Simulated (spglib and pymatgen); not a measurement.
## Te8MoW3 in P3m1

Space group P3m1 (No. 156); a = b = 3.555 Å, c = 40.127 Å, α = β = 90.00°, γ = 120.00°

| atom | site | symmetry | x | y | z |
|---|---|---|---|---|---|
| Te | 1c | 3m. | 0.6667 | 0.3333 | 0.3270 |
| Te | 1c | 3m. | 0.6667 | 0.3333 | 0.7028 |
| Te | 1a | 3m. | 0.0000 | 0.0000 | 0.0487 |
| Te | 1a | 3m. | 0.0000 | 0.0000 | 0.4244 |
| Te | 1a | 3m. | 0.0000 | 0.0000 | 0.1392 |
| Te | 1a | 3m. | 0.0000 | 0.0000 | 0.5149 |
| Te | 1c | 3m. | 0.6667 | 0.3333 | 0.2366 |
| Te | 1c | 3m. | 0.6667 | 0.3333 | 0.6123 |
| Mo | 1a | 3m. | 0.0000 | 0.0000 | 0.2818 |
| W | 1c | 3m. | 0.6667 | 0.3333 | 0.0939 |
| W | 1c | 3m. | 0.6667 | 0.3333 | 0.4697 |
| W | 1a | 3m. | 0.0000 | 0.0000 | 0.6575 |

In the conventional cell, repeated periodically, the Te atom at (0.6667, 0.3333, 0.2366) of the first cell is removed; no atom relaxes.

### Question
What space group results, and how do the sites split?

### Answer
Trigonal, point group 3m (order 6, from 6), Pearson symbol hP11. (No energy is implied.) Sites in one of the equivalent settings:

Space group P3m1 (No. 156); a = b = 3.555 Å, c = 40.127 Å, α = β = 90.00°, γ = 120.00°

```
atom  site  symmetry       x       y       z
----  ----  --------  ------  ------  ------
Te      1c       3m.  0.6667  0.3333  0.3270
Te      1c       3m.  0.6667  0.3333  0.7028
Te      1a       3m.  0.0000  0.0000  0.0487
Te      1a       3m.  0.0000  0.0000  0.4244
Te      1a       3m.  0.0000  0.0000  0.1392
Te      1a       3m.  0.0000  0.0000  0.5149
Te      1c       3m.  0.6667  0.3333  0.6123
Mo      1a       3m.  0.0000  0.0000  0.2818
W       1c       3m.  0.6667  0.3333  0.0939
W       1c       3m.  0.6667  0.3333  0.4697
W       1a       3m.  0.0000  0.0000  0.6575
```

The structure is the DFT-relaxed one (GGA, GGA+U or r2SCAN) of Materials Project entry mp-1028576. By spglib and pymatgen, symprec 0.01 Å.
